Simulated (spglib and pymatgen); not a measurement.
Y₆RuI₁₀ structure problem

An unreduced description of a crystal follows.

```
Y6RuI10
1.0
   -8.85976    -3.27004     9.03611
   10.21512    -9.31833     0.00000
    7.72055     0.00000     0.00000
I Ru Y
10 1 6
Cartesian
  6.90943 -10.40302   8.37250
  5.86256  -1.66930   1.02976
  9.49311  -7.66077   3.34661
  2.93142  -8.41491   7.35142
 -0.79333  -6.36845   6.65835
  5.58828  -5.64263   2.53607
  3.20570  -4.44158   5.84510
  1.86675  -3.71575   1.72282
 -0.69914  -2.42343   5.03456
 12.09967  -8.99952   0.00867
  5.64427  -9.70127   4.19059
  7.87979  -9.07649   5.72401
  4.19244  -2.73231   3.44963
  4.60489 -10.85673   6.33034
  0.91418  -1.00771   2.65716
  4.60153  -7.35189   4.93155
  6.68366  -8.54580   2.05084
```

### Question
Determine the space group and list the independent atoms.

### Answer
Triclinic, point group -1, Pearson symbol aP17; the primitive cell holds 17 atoms. Sites, in one of the equivalent choices of origin:

Space group P-1 (No. 2); a = 7.7206 Å, b = 9.6465 Å, c = 9.6769 Å, α = 107.22°, β = 96.76°, γ = 104.99°

| atom | site | symmetry | x | y | z |
|---|---|---|---|---|---|
| Y | 2i | 1 | 0.1129 | 0.0409 | 0.7632 |
| Y | 2i | 1 | 0.9678 | 0.2809 | 0.0820 |
| Y | 2i | 1 | 0.3555 | 0.1266 | 0.1697 |
| Ru | 1a | -1 | 0.0000 | 0.0000 | 0.0000 |
| I | 2i | 1 | 0.3530 | 0.4535 | 0.2731 |
| I | 2i | 1 | 0.2603 | 0.0871 | 0.4628 |
| I | 2i | 1 | 0.0857 | 0.3713 | 0.8169 |
| I | 2i | 1 | 0.4551 | 0.8138 | 0.0934 |
| I | 2i | 1 | 0.7845 | 0.2608 | 0.3498 |

Coordinates from mp-28862 of the Materials Project (computed, not measured). Worked out with spglib and pymatgen to 0.01 Å.
